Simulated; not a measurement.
## 7Li NMR of paramagnetic Li2MnPHO5

How far does Mn shift the 7Li, 31P and 1H resonances of Li2MnPHO5 at 320 K?

Main program and level: unnamed code; DFT, PBEsol+U, plane-wave PAW, default files (PAW set soft_2), collinear spin, scalar-relativistic.

## Step 1: The structure

The cell holds 20 atoms: 2 Mn, 2 P, 10 O, 4 Li and 2 H. Cell: a = 5.452 Å, b = 5.595 Å, c = 7.731 Å, α = 108.7°, β = 108.8°, γ = 93.9°.

The cell is a computed entry of the Materials Project; it need not be the form that is stable at ambient conditions. The atoms were relaxed beforehand at this level of theory at fixed cell, with all moments parallel.

## Step 2: Saturated spin state

The hyperfine field is read from the state with all Mn moments parallel, which stands for the saturated paramagnet. A Hubbard U holds the open shell closer to the ion than the plain functional does, which changes how much spin reaches the ligands.

input.yaml reads:

```yaml
crystal:
  lattice:
    - [5.4521525332, 0.0, 0.0]
    - [-0.3814604019, 5.5823412562, 0.0]
    - [-2.4867371227, -2.6555056411, 6.8219591921]
  atoms:
    - { symbol: Mn, position: [2.18618e-05, 7.77191e-05, 0.9999827963], spin: 5.0 }
    - { symbol: Mn, position: [1.0000456457, 1.0001046813, 0.4999606083], spin: 5.0 }
    - { symbol: P, position: [0.3278767363, 0.6301108999, 0.7574654415] }
    - { symbol: P, position: [0.6720960892, 0.3698991055, 0.2425526021] }
    - { symbol: O, position: [0.1809794657, 0.9287691708, 0.2724478615] }
    - { symbol: O, position: [0.8190333895, 0.0712671944, 0.7275769133] }
    - { symbol: O, position: [0.3471480669, 0.3435157396, 0.6619919783] }
    - { symbol: O, position: [0.6527669898, 0.6564779708, 0.3380069999] }
    - { symbol: O, position: [0.7128738888, 0.2309660457, 0.393637905] }
    - { symbol: O, position: [0.2869567458, 0.7690395332, 0.6063819358] }
    - { symbol: O, position: [0.5947957584, 0.7682403648, 0.9284592585] }
    - { symbol: O, position: [0.405268661, 0.2317262886, 0.0714741724] }
    - { symbol: O, position: [0.0994610616, 0.6453907962, 0.8357693651] }
    - { symbol: O, position: [0.9006754254, 0.354645978, 0.1644225886] }
    - { symbol: Li, position: [0.4951447045, 0.8475266036, 0.1624497023] }
    - { symbol: Li, position: [0.504667087, 0.1522068725, 0.837394399] }
    - { symbol: Li, position: [0.7607458385, 0.391525094, 0.6829708183] }
    - { symbol: Li, position: [0.2392605698, 0.6085634307, 0.3171537692] }
    - { symbol: H, position: [0.3224267909, 0.0796843595, 0.3571286678] }
    - { symbol: H, position: [0.6777602232, 0.9202591518, 0.6427672167] }
magnetization:
  spin_polarized: true
kpoints:
  mp_grid: { grid: [4, 4, 3] }
scf:
  lower_state_search: "off"
  occupations: { method: fermi_dirac, width: 0.02 }
hamiltonian:
  xc: pbesol
  hubbard: [{ species: Mn, l: d, u_eff: 3.9 }]
output:
  efg:
    contact_densities: true
    quadrupole_moments_barn: { Mn: 0.33, O: -0.02558, Li: -0.0401, H: 0.00285783 }
  forces: false
  write_density: true
  write_potential: true
  elf: true
  volumetric_format: npy
```

Started as:

```
$ dft run input.yaml --threads 4 --pin off --max-ram 16384MiB --backend cpu --events-out ev --progress --plain --runs-dir out
```

Numbers of over 12 decimals in the logs are rounded to 6 here.

The log of the run:

```text
[a pick of lines, long numbers rounded; other set-up, energy and force rows are left out]
Functional definition: PBEsol
Crystal: 20 atoms, lattice volume = 207.632 Å³
Basis set: ecut = 420 eV, 4063 PW (Γ)
Symmetry: 1 space group operations
Magnetic group: BNS 1.1 (UNI 1), of the structure as read, at distance tolerance 5.9e-5 Å
k-points: 26 of 48 (time reversal used)
Functional: x = pbesol(κ = 0.804, μ = 0.123457), c = pbesol(β = 0.046)
SCF iter   1: F=—  HF=-15710.787432 eV  |F-HF|=—  |Δ(HF+E_count)|=         —  Δρ=3.57e-1 (↑9.85e-2 ↓3.57e-1)  dr2=5.17e2  dr2_m=3.67e1  M=2.212 μB ∫|m|=2.491 μB  β_m=0.30  ethr=3.10e-3  ⟨swp⟩=6.1  Hψ=18284  notcnv=0  defer=383
preconditioner: auto → Kerker (q_TF=auto, 2.469 Å⁻¹)  [metal: Δε(μ)=0.007 eV  Ē_g=14.953 eV  σ=0.020 eV  W_gap=0.08  n_scr=46 (ndim 8)  ℏωp=24.4 eV  f_vac=0.000  D(μ)=12.09/eV (n_scr^D=112)]
SCF iter   2: F=—  HF=-15689.044227 eV  |F-HF|=—  |Δ(HF+E_count)|=    2.17e1  Δρ=6.94e-2 (↑6.94e-2 ↓6.21e-2)  dr2=2.70e1  dr2_m=1.47e-1  M=10.000 μB ∫|m|=10.000 μB  β_m=0.30  ethr=3.10e-3  ⟨swp⟩=5.2  Hψ=12640  notcnv=0  defer=772
preconditioner: auto → Resta (q_TF=auto, 2.469 Å⁻¹)  ε∞=3.4  [insulator: Δε(μ)=2.705 eV  Ē_g=15.778 eV  σ=0.020 eV  W_gap=1.00  n_scr=46 (ndim 8)  ℏωp=24.4 eV  f_vac=0.000  D(μ)=0.00/eV (n_scr^D=0)  ε∞_Penn≈3.4]
SCF iter   3: F=—  HF=-15682.714590 eV  |F-HF|=—  |Δ(HF+E_count)|=    6.33e0  Δρ=3.55e-2 (↑3.29e-2 ↓3.55e-2)  dr2=7.47e0  dr2_m=7.39e-2  M=10.000 μB ∫|m|=10.001 μB  β_m=0.30  ethr=3.10e-3  ⟨swp⟩=3.3  Hψ=8580  notcnv=0  defer=836
SCF iter   4: F=—  HF=-15681.445419 eV  |F-HF|=—  |Δ(HF+E_count)|=    1.27e0  Δρ=2.14e-2 (↑1.69e-2 ↓2.14e-2)  dr2=2.20e0  dr2_m=9.41e-2  M=10.000 μB ∫|m|=10.002 μB  β_m=0.45  ethr=3.10e-3  ⟨swp⟩=2.7  Hψ=8151  notcnv=0  defer=850
SCF iter   5: F=—  HF=-15681.561665 eV  |F-HF|=—  |Δ(HF+E_count)|=   1.16e-1  Δρ=8.57e-3 (↑7.14e-3 ↓8.57e-3)  dr2=3.38e-1  dr2_m=2.83e-2  M=10.000 μB ∫|m|=10.005 μB  β_m=0.66  ethr=1.93e-3  ⟨swp⟩=3.8  Hψ=7921  notcnv=0  defer=844
SCF iter   6: F=—  HF=-15681.681896 eV  |F-HF|=—  |Δ(HF+E_count)|=   1.20e-1  Δρ=1.82e-3 (↑1.82e-3 ↓1.28e-3)  dr2=1.74e-2  dr2_m=4.07e-4  M=10.000 μB ∫|m|=10.009 μB  β_m=0.76  ethr=2.96e-4  ⟨swp⟩=4.3  Hψ=7703  notcnv=0  defer=840
SCF iter   7: F=—  HF=-15681.687326 eV  |F-HF|=—  |Δ(HF+E_count)|=   5.43e-3  Δρ=8.74e-4 (↑8.74e-4 ↓7.78e-4)  dr2=4.85e-3  dr2_m=7.41e-5  M=10.000 μB ∫|m|=10.009 μB  β_m=0.70  ethr=1.53e-5  ⟨swp⟩=3.6  Hψ=7700  notcnv=0  defer=833
SCF iter   8: F=—  HF=-15681.688009 eV  |F-HF|=—  |Δ(HF+E_count)|=   6.83e-4  Δρ=2.78e-4 (↑2.75e-4 ↓2.78e-4)  dr2=7.18e-4  dr2_m=1.49e-6  M=10.000 μB ∫|m|=10.009 μB  β_m=0.85  ethr=4.26e-6  ⟨swp⟩=2.5  Hψ=6332  notcnv=0  defer=832
SCF iter   9: F=—  HF=-15681.688842 eV  |F-HF|=—  |Δ(HF+E_count)|=   8.33e-4  Δρ=2.39e-4 (↑2.39e-4 ↓2.05e-4)  dr2=2.89e-4  dr2_m=5.60e-6  M=10.000 μB ∫|m|=10.009 μB  β_m=0.71  ethr=6.30e-7  ⟨swp⟩=2.7  Hψ=6504  notcnv=0  defer=831
SCF iter  10: F=—  HF=-15681.688826 eV  |F-HF|=—  |Δ(HF+E_count)|=   1.56e-5  Δρ=3.45e-5 (↑3.45e-5 ↓3.20e-5)  dr2=1.07e-5  dr2_m=7.98e-8  M=10.000 μB ∫|m|=10.009 μB  β_m=0.74  ethr=2.53e-7  ⟨swp⟩=2.0  Hψ=5870  notcnv=0  defer=831
SCF iter  11: F=—  HF=-15681.689023 eV  |F-HF|=—  |Δ(HF+E_count)|=   1.96e-4  Δρ=1.95e-5 (↑1.95e-5 ↓1.21e-5)  dr2=1.69e-6  dr2_m=1.15e-7  M=10.000 μB ∫|m|=10.009 μB  β_m=0.87  ethr=9.37e-9  ⟨swp⟩=2.7  Hψ=6963  notcnv=0  defer=831
SCF iter  12: F=—  HF=-15681.689025 eV  |F-HF|=—  |Δ(HF+E_count)|=   2.04e-6  Δρ=1.29e-5 (↑1.28e-5 ↓1.29e-5)  dr2=1.04e-6  dr2_m=1.29e-9  M=10.000 μB ∫|m|=10.009 μB  β_m=0.71  ethr=1.49e-9  ⟨swp⟩=2.2  Hψ=5867  notcnv=0  defer=831
SCF iter  13: F=-15681.689025 eV  HF=-15681.689025 eV  |F-HF|=2.62e-8  |Δ(HF+E_count)|=   1.30e-7  Δρ=2.66e-6 (↑2.66e-6 ↓2.14e-6)  dr2=3.59e-8  dr2_m=3.42e-9  M=10.000 μB ∫|m|=10.009 μB  ethr=8.77e-11  ⟨swp⟩=13.8  Hψ=24691  notcnv=0
SCF 1 converged in 13 iterations: F = -15681.689025 eV  dr2 = 3.59e-8
SCF converged after 13 iterations
Magnetization: 10.0000 μB (62.0000 up, 52.0000 down)
Absolute magnetization: 10.0089 μB (∫|ρ↑−ρ↓|, with the PAW one-centre terms)
Per-site moments (μB) at R_I (Å): [(4.275188, 0.905362), (4.295518, 0.915413), (0.00512956, 0.637849), (0.0051257, 0.637843), (0.015834, 0.405887), (0.015828, 0.405871), (0.017093, 0.644475), (0.017056, 0.644470), (0.016416, 0.646616), (0.016410, 0.646583), (0.017262, 0.641237), (0.017261, 0.641229), (0.016025, 0.637849), (0.016022, 0.637843), (0.000798846, 0.816194), (0.000797938, 0.816100), (0.000872358, 0.807765), (0.000872683, 0.807777), (0.00141411, 0.405887), (0.00141312, 0.405871)]
Free energy (F): -15681.689025 eV
Fermi energy:    6.806014 eV
--- PAW observables at the nuclei: V_zz in 10²¹ V/m², potentials from the cell's mean, atoms counted from 1 ---
  atom   1  Mn V_zz =    +4.118222   η = 0.5315   by run symmetry: allowed   C_q = +32.8608 MHz
            electrostatic potential = -3025.190073 V   contact ρ = 87572.561916 e/Å³   contact ρ_s (e/Å³): all electrons -4.474427, valence +5.533076
  atom   2  Mn V_zz =    -2.876066   η = 0.9484   by run symmetry: allowed   C_q = -22.9492 MHz
            electrostatic potential = -3024.777997 V   contact ρ = 87572.868218 e/Å³   contact ρ_s (e/Å³): all electrons -4.332705, valence +5.664094
  atom   3  P  V_zz =    -0.741549   η = 0.7328   by run symmetry: allowed
            electrostatic potential = -1488.718066 V   contact ρ = 15950.284666 e/Å³   contact ρ_s (e/Å³): all electrons +0.325240, valence +0.318760
  atom   4  P  V_zz =    -0.742133   η = 0.7356   by run symmetry: allowed
            electrostatic potential = -1488.718311 V   contact ρ = 15950.284738 e/Å³   contact ρ_s (e/Å³): all electrons +0.324906, valence +0.318434
  atom   5  O  V_zz =   +10.191974   η = 0.3884   by run symmetry: allowed   C_q = -6.3040 MHz
            electrostatic potential = -619.697316 V   contact ρ = 2142.015187 e/Å³   contact ρ_s (e/Å³): all electrons +0.538631, valence +0.585897
  atom   6  O  V_zz =   +10.196015   η = 0.3880   by run symmetry: allowed   C_q = -6.3065 MHz
            electrostatic potential = -619.696584 V   contact ρ = 2142.015133 e/Å³   contact ρ_s (e/Å³): all electrons +0.538647, valence +0.585893
  atom   7  O  V_zz =    +8.361513   η = 0.2918   by run symmetry: allowed   C_q = -5.1718 MHz
            electrostatic potential = -619.557319 V   contact ρ = 2142.651632 e/Å³   contact ρ_s (e/Å³): all electrons +0.394665, valence +0.418516
  atom   8  O  V_zz =    +8.360155   η = 0.2913   by run symmetry: allowed   C_q = -5.1709 MHz
            electrostatic potential = -619.557954 V   contact ρ = 2142.653168 e/Å³   contact ρ_s (e/Å³): all electrons +0.394140, valence +0.417929
  atom   9  O  V_zz =    +8.565261   η = 0.1474   by run symmetry: allowed   C_q = -5.2978 MHz
            electrostatic potential = -619.534397 V   contact ρ = 2142.560484 e/Å³   contact ρ_s (e/Å³): all electrons +0.415237, valence +0.436279
  atom  10  O  V_zz =    +8.568077   η = 0.1479   by run symmetry: allowed   C_q = -5.2995 MHz
            electrostatic potential = -619.534004 V   contact ρ = 2142.558661 e/Å³   contact ρ_s (e/Å³): all electrons +0.415682, valence +0.436692
  atom  11  O  V_zz =    +8.795748   η = 0.2176   by run symmetry: allowed   C_q = -5.4404 MHz
            electrostatic potential = -619.838837 V   contact ρ = 2142.693582 e/Å³   contact ρ_s (e/Å³): all electrons +0.453474, valence +0.474751
  atom  12  O  V_zz =    +8.796864   η = 0.2180   by run symmetry: allowed   C_q = -5.4411 MHz
            electrostatic potential = -619.838515 V   contact ρ = 2142.692203 e/Å³   contact ρ_s (e/Å³): all electrons +0.453365, valence +0.474645
  atom  13  O  V_zz =    +8.394286   η = 0.3548   by run symmetry: allowed   C_q = -5.1920 MHz
            electrostatic potential = -619.791259 V   contact ρ = 2142.682109 e/Å³   contact ρ_s (e/Å³): all electrons +0.384356, valence +0.406430
  atom  14  O  V_zz =    +8.398056   η = 0.3552   by run symmetry: allowed   C_q = -5.1944 MHz
            electrostatic potential = -619.791841 V   contact ρ = 2142.680179 e/Å³   contact ρ_s (e/Å³): all electrons +0.384356, valence +0.406422
  atom  15  Li V_zz =    +0.176466   η = 0.9554   by run symmetry: allowed   C_q = -0.1711 MHz
            electrostatic potential = -167.519399 V   contact ρ = 92.947548 e/Å³   contact ρ_s (e/Å³): all electrons +0.004162, valence +0.004113
  atom  16  Li V_zz =    +0.176439   η = 0.9560   by run symmetry: allowed   C_q = -0.1711 MHz
            electrostatic potential = -167.520253 V   contact ρ = 92.947764 e/Å³   contact ρ_s (e/Å³): all electrons +0.004148, valence +0.004099
  atom  17  Li V_zz =    -0.138386   η = 0.9030   by run symmetry: allowed   C_q = +0.1342 MHz
            electrostatic potential = -167.800623 V   contact ρ = 92.959774 e/Å³   contact ρ_s (e/Å³): all electrons +0.004516, valence +0.004503
  atom  18  Li V_zz =    -0.138418   η = 0.9044   by run symmetry: allowed   C_q = +0.1342 MHz
            electrostatic potential = -167.802306 V   contact ρ = 92.960116 e/Å³   contact ρ_s (e/Å³): all electrons +0.004512, valence +0.004500
  atom  19  H  V_zz =    +3.778372   η = 0.0293   by run symmetry: allowed   C_q = +0.2611 MHz
            electrostatic potential = -37.816491 V   contact ρ = 2.901179 e/Å³   contact ρ_s (e/Å³): all electrons +0.010680, valence +0.010668
  atom  20  H  V_zz =    +3.780302   η = 0.0293   by run symmetry: allowed   C_q = +0.2612 MHz
            electrostatic potential = -37.815834 V   contact ρ = 2.901468 e/Å³   contact ρ_s (e/Å³): all electrons +0.010673, valence +0.010660
--- Band table (eV; the first three rows and the last of 52) ---
  k-point 0 ↑: bands = ["-75.1499", "-74.7566", "-44.0719", "-44.0293", "-43.9844", "-43.6948", "-43.6292", "-43.5881", "-38.4567", "-38.4547", "-38.1854", "-38.1839", "-15.9420", "-15.7632", "-13.5326", "-13.4722", "-13.3986", "-13.3149", "-13.3136", "-13.2492", "-13.2489", "-13.1235", "-3.6307", "-3.2429", "-1.7219", "-1.5665", "-1.3142", "-1.2194", "-0.9077", "-0.8762", "-0.6752", "-0.2185", "0.0133", "0.2453", "0 [...]
  k-point 1 ↑: bands = ["-75.1498", "-74.7566", "-44.0719", "-44.0293", "-43.9844", "-43.6948", "-43.6292", "-43.5881", "-38.4565", "-38.4548", "-38.1853", "-38.1839", "-15.8997", "-15.8099", "-13.5143", "-13.4946", "-13.3889", "-13.3701", "-13.2700", "-13.2401", "-13.2222", "-13.1473", "-3.5739", "-3.3790", "-1.5935", "-1.4354", "-1.3447", "-1.1684", "-0.9908", "-0.8357", "-0.7723", "-0.5504", "0.1940", "0.4112", "0 [...]
  k-point 2 ↑: bands = ["-75.1499", "-74.7566", "-44.0719", "-44.0293", "-43.9844", "-43.6948", "-43.6292", "-43.5881", "-38.4566", "-38.4548", "-38.1853", "-38.1840", "-15.9042", "-15.7856", "-13.6641", "-13.4245", "-13.3920", "-13.3285", "-13.2649", "-13.2580", "-13.2286", "-13.1262", "-3.4653", "-3.2695", "-1.6942", "-1.5972", "-1.1934", "-1.1552", "-0.9673", "-0.8430", "-0.7267", "-0.4441", "0.0169", "0.3815", "0 [...]
  k-point 25 ↓: bands = ["-70.1236", "-69.7272", "-39.1374", "-39.0884", "-39.0370", "-38.7588", "-38.6835", "-38.6403", "-38.4543", "-38.4535", "-38.1836", "-38.1823", "-15.7888", "-15.7571", "-13.5671", "-13.4518", "-13.3655", "-13.2860", "-13.2121", "-13.1986", "-13.1524", "-13.0528", "-3.0038", "-2.9212", "-1.3405", "-1.1639", "-1.0762", "-0.7239", "-0.6493", "-0.5561", "-0.4368", "-0.2493", "0.8591", "1.0279", " [...]
Occupation matrices written to <dir>
```

Wall time 48 s (4 threads of Arm Neoverse V1, shared host); peak memory 1.2 GiB; 3.1 min of CPU time.

The cell holds 10.00 μB on 2 Mn, so S = 2.50. The contact field is B = (2μ₀/3) μB ρ_s, 7.769 T for 1 e/Å³, and A_iso = γB/(2πS) sums over all ions. The valence part leaves out the polarisation of the shells that the files keep in the core (H has none; for Li and Na most or all inner electrons count as valence):

| site | atom | atoms in cell | links to Mn | field (T) | valence part (T) | A_iso (MHz) |
| --- | --- | --- | --- | --- | --- | --- |
| Li(1) | 15 | 2 | 4 Mn through links of 74 to 83° (2), 84 to 86° (2), 112° (1) and 154° (1) | 0.0323 | 0.0320 | 0.214 |
| Li(2) | 17 | 2 | 4 Mn through links of 84 to 85° (2), 106° (1) and 131 to 133° (2) | 0.0351 | 0.0350 | 0.232 |
| P | 3 | 2 | 4 Mn through links of 126° (2) and 135 to 142° (2) | 2.53 | 2.48 | 17.4 |
| H | 19 | 2 | 2 Mn through links of 91° (1) and 105° (1) | 0.0830 | 0.0829 | 1.41 |
| O(1) | 5 | 2 | bonded to 2 Mn at 2.20 to 2.22 Å | 4.18 | 4.55 | -9.67 |
| O(2) | 7 | 2 | bonded to 1 Mn at 2.30 Å | 3.07 | 3.25 | -7.08 |
| O(3) | 9 | 2 | bonded to 1 Mn at 2.22 Å | 3.23 | 3.39 | -7.45 |
| O(4) | 11 | 2 | bonded to 1 Mn at 2.29 Å | 3.52 | 3.69 | -8.14 |
| O(5) | 13 | 2 | bonded to 1 Mn at 2.19 Å | 2.99 | 3.16 | -6.90 |

Spin density in the ac plane at fractional y = 0.355, with atoms of P and O and Li within 0.2 Å of it.

Ten even steps from '0' (-0.02 × 1e-2 e/Å³) to '9' (3.17 × 1e-2 e/Å³), each cell a mean:
```
000000000000000
000000000000000
000000000000000
000000000000000
000000000000000
000024200000000
000189310000000
100198200000000
100022000000000
000000000000000
000000000001000
000000000011100
000000000111000
000000001211000
000000001210000
100000001000112
200000001100148
100000011211398
000000111101362
000000100000000
000000000000000
```
Columns run along a (5.5 Å), rows up along c (7.7 Å). Atoms in or near the plane, at fractional coordinates: P at (0.67, 0.24), O at (0.35, 0.66), O at (0.90, 0.16), Li at (0.76, 0.68).

(Continued in part 2 of 2.)

[Logs are printed without paths, hosts, clocks, repeated set-up lines and the standing remarks that a program may print on its own settings, such as how far it seeks lower states.]

[Hosts, paths, dates, database ids (printed as entryN), source tags and the programs' standing remarks are cut or masked in the printed files.]
